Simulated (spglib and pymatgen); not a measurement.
## Zr$_{2}$V$_{3}$Ru structure problem

Space group P6₃/mmc (No. 194); a = b = 5.2831 Å, c = 8.1885 Å, α = β = 90.00°, γ = 120.00°

| atom | site | symmetry | x | y | z |
|---|---|---|---|---|---|
| Zr | 4f | 3m. | 0.3333 | 0.6667 | 0.0598 |
| V | 6h | mm2 | 0.3377 | 0.1688 | 0.2500 |
| Ru | 2a | -3m. | 0.0000 | 0.0000 | 0.0000 |

Question: Which reflections appear in the electron diffraction pattern down [010]?

Answer: one of each Friedel pair, out to 0.66 1/Å (kinematic intensities, thin crystal, no double diffraction; above 0.5 % of the strongest):

```json
[
 {"hkl": "100", "g (1/Å)": "0.219", "d (Å)": "4.575", "I (%)": "1.6"},
 {"hkl": "002", "g (1/Å)": "0.244", "d (Å)": "4.094", "I (%)": "2.8"},
 {"hkl": "103", "g (1/Å)": "0.427", "d (Å)": "2.344", "I (%)": "58"},
 {"hkl": "1 0 -3", "g (1/Å)": "0.427", "d (Å)": "2.344", "I (%)": "58"},
 {"hkl": "200", "g (1/Å)": "0.437", "d (Å)": "2.288", "I (%)": "11"},
 {"hkl": "201", "g (1/Å)": "0.454", "d (Å)": "2.203", "I (%)": "64"},
 {"hkl": "2 0 -1", "g (1/Å)": "0.454", "d (Å)": "2.203", "I (%)": "64"},
 {"hkl": "004", "g (1/Å)": "0.488", "d (Å)": "2.047", "I (%)": "100"},
 {"hkl": "202", "g (1/Å)": "0.501", "d (Å)": "1.997", "I (%)": "17"},
 {"hkl": "2 0 -2", "g (1/Å)": "0.501", "d (Å)": "1.997", "I (%)": "17"},
 {"hkl": "104", "g (1/Å)": "0.535", "d (Å)": "1.869", "I (%)": "14"},
 {"hkl": "1 0 -4", "g (1/Å)": "0.535", "d (Å)": "1.869", "I (%)": "14"},
 {"hkl": "105", "g (1/Å)": "0.649", "d (Å)": "1.542", "I (%)": "5.4"},
 {"hkl": "1 0 -5", "g (1/Å)": "0.649", "d (Å)": "1.542", "I (%)": "5.4"},
 {"hkl": "300", "g (1/Å)": "0.656", "d (Å)": "1.525", "I (%)": "29"}
]
```

Structure: Materials Project mp-1102307, relaxed with DFT. Analysis: spglib and pymatgen, 0.01 Å.
